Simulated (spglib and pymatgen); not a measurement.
Space group I4/mmm (No. 139); a = b = 4.6573 Å, c = 11.6705 Å, α = β = γ = 90.00°

```json
[
 {"atom": "K", "site": "2a", "symmetry": "4/mmm", "x": "0.0000", "y": "0.0000", "z": "0.0000"},
 {"atom": "In", "site": "4d", "symmetry": "-4m2", "x": "0.0000", "y": "0.5000", "z": "0.2500"},
 {"atom": "Ga", "site": "4e", "symmetry": "4mm", "x": "0.0000", "y": "0.0000", "z": "0.3918"}
]
```

### Question
List the spots of the zero-order Laue zone for the beam along [101].

### Answer
one of each Friedel pair, out to 0.98 1/Å (kinematic intensities, thin crystal, no double diffraction; above 0.5 % of the strongest):

```
hkl      g (1/Å)  d (Å)  I (%)
-------  -------  -----  -----
1 0 -1     0.231  4.326    2.5
020        0.429  2.329    100
2 0 -2     0.462  2.163    8.3
1 2 -1     0.488  2.050    1.1
1 -2 -1    0.488  2.050    1.1
2 2 -2     0.631  1.585    4.9
2 -2 -2    0.631  1.585    4.9
3 0 -3     0.694  1.442    3.4
3 2 -3     0.816  1.226    2.3
3 -2 -3    0.816  1.226    2.3
040        0.859  1.164     26
4 0 -4     0.925  1.081    2.5
2 4 -2     0.975  1.025    2.0
2 -4 -2    0.975  1.025    2.0
```

Structure: Materials Project mp-1211922, relaxed with DFT. Analysis: spglib and pymatgen, 0.01 Å.
